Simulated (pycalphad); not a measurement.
## Phase fractions of Mg-10.32Al-3.37Cu (at.%)

Source of the numbers: pycalphad with the COST 507 light-alloy database (1999); pressure 1 atm. The data set is of 1999 and partly superseded. Amounts are mole fractions of atoms. Kinetics are ignored, which matters at the lower temperatures.

```
T (K)  liquid    hcp  LAVES_C36  QPHASE    TAU
-----  ------  -----  ---------  ------  -----
850     1.000      -          -       -      -
810     0.647  0.353          -       -      -
770     0.400  0.583      0.017       -      -
730         -  0.887      0.113       -      -
690         -  0.857      0.063   0.079      -
650         -  0.832      0.019   0.149      -
610         -  0.820          -   0.180      -
570         -  0.820          -   0.180      -
530         -  0.820          -   0.180      -
490         -  0.812          -   0.166  0.023
450         -  0.799          -   0.140  0.061
410         -  0.789          -   0.116  0.095
350         -  0.781          -   0.079  0.140
```

Database names, with the compositions (at.%) that they take in these runs: LAVES_C36: Al 35-37 Mg 33 Cu 30-32; QPHASE: Al 44 Mg 37 Cu 19; TAU: Al 47 Mg 40 Cu 11-13.
